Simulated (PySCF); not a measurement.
Gas-phase reaction: InCl3 + F2 ⇌ InCl + 2 ClF

Computed with PySCF (xtb for GFN2) and rigid-rotor harmonic-oscillator thermochemistry at 1 bar. † marks an energy on the PBE0/def2-TZVP geometry and frequencies; other levels use their own. CCSD(T) freezes the core. All species are closed-shell singlets. B3LYP is the form with VWN-RPA correlation. In: scalar-relativistic def2 core potential, no spin-orbit coupling. CCSD(T) isn't extrapolated to the basis-set limit; its ΔH°(298 K) is 235.2 kJ in def2-SVP and 194.2 kJ in def2-TZVPP. The harmonic model lacks anharmonicity and excited electronic states, which grow with temperature; levels with a mode under 35 cm⁻¹ are left out. Soft modes under 120 cm⁻¹ make the harmonic entropy rough for InCl3.

ΔH° and ΔS° at 298 K: B3LYP/def2-TZVP† 142 kJ, 141 J/K; BLYP/def2-TZVP† 121 kJ, 141 J/K; CCSD(T)/def2-SVP† 235 kJ, 141 J/K; CCSD(T)/def2-TZVPP† 194 kJ, 141 J/K; GFN2-xTB 92 kJ, 134 J/K; PBE0/def2-QZVP† 172 kJ, 141 J/K.

**Question.** With the heat capacities included, give log10 K (1 bar) at 600, 800, 1200, 1400, 2500 K from B3LYP/def2-TZVP†, BLYP/def2-TZVP†, CCSD(T)/def2-SVP†, CCSD(T)/def2-TZVPP†, GFN2-xTB, PBE0/def2-QZVP†.

**Answer.** 
```
T (K)  B3LYP/def2-TZVP†  BLYP/def2-TZVP†  CCSD(T)/def2-SVP†  CCSD(T)/def2-TZVPP†  GFN2-xTB  PBE0/def2-QZVP†
-----  ----------------  ---------------  -----------------  -------------------  --------  ---------------
600                -5.1             -3.3              -13.2                 -9.6      -1.1             -7.7
800                -2.1             -0.7               -8.2                 -5.5       0.8             -4.0
1200                0.9              1.8               -3.2                 -1.4       2.7             -0.4
1400                1.7              2.5               -1.7                 -0.2       3.2              0.6
2500                3.9              4.3                1.9                  2.8       4.5              3.2
```
